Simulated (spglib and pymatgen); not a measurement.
```cif
data_O44Tb8Te16
_chemical_formula_sum 'Tb8 Te16 O44'
_space_group_name_H-M_alt 'C2/c'
_space_group_IT_number 15
_space_group_name_Hall '-C 2yc'
_cell_length_a 12.39998
_cell_length_b 5.12819
_cell_length_c 16.11953
_cell_angle_alpha 90.000
_cell_angle_beta 105.732
_cell_angle_gamma 90.000
loop_
_atom_site_label
_atom_site_type_symbol
_atom_site_symmetry_multiplicity
_atom_site_Wyckoff_symbol
_atom_site_fract_x
_atom_site_fract_y
_atom_site_fract_z
_atom_site_occupancy
Tb1 Tb 8 f 0.11840 0.74810 0.03660 1
Te1 Te 8 f 0.12150 0.27880 0.19940 1
Te2 Te 8 f 0.37170 0.21880 0.12670 1
O1 O 4 e 0.00000 0.14980 0.25000 1
O2 O 8 f 0.14710 0.05600 0.66790 1
O3 O 8 f 0.02400 0.41630 0.09660 1
O4 O 8 f 0.42930 0.38900 0.04530 1
O5 O 8 f 0.24720 0.43520 0.12710 1
O6 O 8 f 0.29210 0.04330 0.55390 1
```

Task: With the formal charges Tb +3, Te +4, O -2, give the electrostatic site potentials and the Ewald energy per formula unit.

Result: Ewald energy -648.27 eV per Tb2Te4O11 (-62549 kJ/mol). Potentials: Tb (8f) -37.22 V, Te (8f at 0.121, 0.279, 0.199) -36.35 V, Te (8f at 0.372, 0.219, 0.127) -39.49 V, O (4e) 28.90 V, O (8f at 0.147, 0.056, 0.668) 24.04 V, O (8f at 0.024, 0.416, 0.097) 20.73 V, O (8f at 0.429, 0.389, 0.045) 17.13 V, O (8f at 0.247, 0.435, 0.127) 22.33 V, O (8f at 0.292, 0.043, 0.554) 17.94 V (zero of potential: the cell average). This is the point-charge term alone, without repulsion, polarisation or covalency.

Structure: Materials Project mp-31245, relaxed with DFT. Analysis: spglib and pymatgen, 0.01 Å.
